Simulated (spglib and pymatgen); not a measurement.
# Ce$_{3}$Bi$_{4}$Pd$_{3}$ in I-43d

Space group I-43d (No. 220); a = b = c = 10.017 Å, α = β = γ = 90.00°

```json
[
 {"atom": "Ce", "site": "12a", "symmetry": "-4..", "x": "0.0000", "y": "0.2500", "z": "0.3750"},
 {"atom": "Bi", "site": "16c", "symmetry": ".3.", "x": "0.0849", "y": "0.0849", "z": "0.0849"},
 {"atom": "Pd", "site": "12b", "symmetry": "-4..", "x": "0.1250", "y": "0.5000", "z": "0.2500"}
]
```

Question: Decompose the zone-centre vibrations into irreducible representations and say which are IR or Raman active.

Answer: Point group -43m, 20 atoms in the primitive cell, 60 modes. Γ = A1 + 3A2 + 4E + 7T1 + 9T2. Acoustic: T2. IR active: 8T2. Raman active: A1 + 4E + 8T2. Silent: 3A2 + 7T1. (Labels as in phonopy's character tables, standard setting.)

The structure is the DFT-relaxed one (GGA, GGA+U or r2SCAN) of Materials Project entry mp-582142. (spglib and pymatgen; tolerance 0.01 Å.)
